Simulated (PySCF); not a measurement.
Gas-phase reaction: 2 c-Si₃H₆ + 6 SiH₃ → 3 i-Si₄H₁₀

Computed with PySCF and rigid-rotor harmonic-oscillator thermochemistry at 1 bar. † marks an energy on the PBE0/def2-TZVP geometry and frequencies; other levels use their own. MP2 and CCSD(T) freeze the core. Open shells (unrestricted): SiH₃ (multiplicity 2); the rest are closed-shell singlets. c-Si₃H₆: computed as isolated molecules; such fragments, hydroxides, amides, oligomers or adducts are transient or little studied in the gas. MP2 isn't extrapolated to the basis-set limit; its ΔH°(298 K) is -1204.7 kJ in def2-SVP and -1252.5 kJ in def2-TZVPP. CCSD(T) isn't extrapolated to the basis-set limit. The harmonic model lacks anharmonicity and excited electronic states, which grow with temperature; levels with a mode under 35 cm⁻¹ are left out. Internal rotation in i-Si₄H₁₀ is treated as a harmonic vibration of one conformer, which makes the entropy rough.

ΔH° and ΔS° at 298 K: CCSD(T)/def2-SVP† -1197 kJ, -690 J/K; MP2/def2-SVP† -1205 kJ, -690 J/K; PBE/def2-SVP -1206 kJ, -695 J/K; PBE/def2-TZVP† -1191 kJ, -690 J/K.

**Question.** With the heat capacities included, give log10 K (1 bar) at 500, 800, 1000, 1800, 2500 K from CCSD(T)/def2-SVP†, MP2/def2-SVP†, PBE/def2-SVP, PBE/def2-TZVP†.

**Answer.** 
| T (K) | CCSD(T)/def2-SVP† | MP2/def2-SVP† | PBE/def2-SVP | PBE/def2-TZVP† |
|---|---|---|---|---|
| 500 | 89.2 | 90.0 | 89.8 | 88.5 |
| 800 | 42.8 | 43.3 | 43.2 | 42.4 |
| 1000 | 27.6 | 28.0 | 27.9 | 27.3 |
| 1800 | 1.3 | 1.5 | 1.4 | 1.1 |
| 2500 | -7.4 | -7.2 | -7.4 | -7.5 |
